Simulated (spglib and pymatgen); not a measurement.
Cs3VF6: one structure

Cs3VF6: cubic, a = 9.4631 Å, b = 9.4631 Å, c = 9.4631 Å, α = 90.00°, β = 90.00°, γ = 90.00°.

Give the spacings of the planes (032) and (332) and the angle between them.

d(032) = 2.625 Å, d(332) = 2.018 Å, angle between normals 39.8°; both lie in the zone [0 2 -3].

Give the spacings of the planes (1 1 -2) and (112) and the angle between them.

d(1 1 -2) = 3.863 Å, d(112) = 3.863 Å, angle between normals 109.5°; both lie in the zone [1 -1 0].

Compute d for (3 -2 1) and (2 -1 3) and their interplanar angle.

d(3 -2 1) = 2.529 Å, d(2 -1 3) = 2.529 Å, angle between normals 38.2°; both lie in the zone [-5 -7 1].

Structure: Materials Project mp-1206041, relaxed with DFT. By spglib and pymatgen, symprec 0.01 Å.
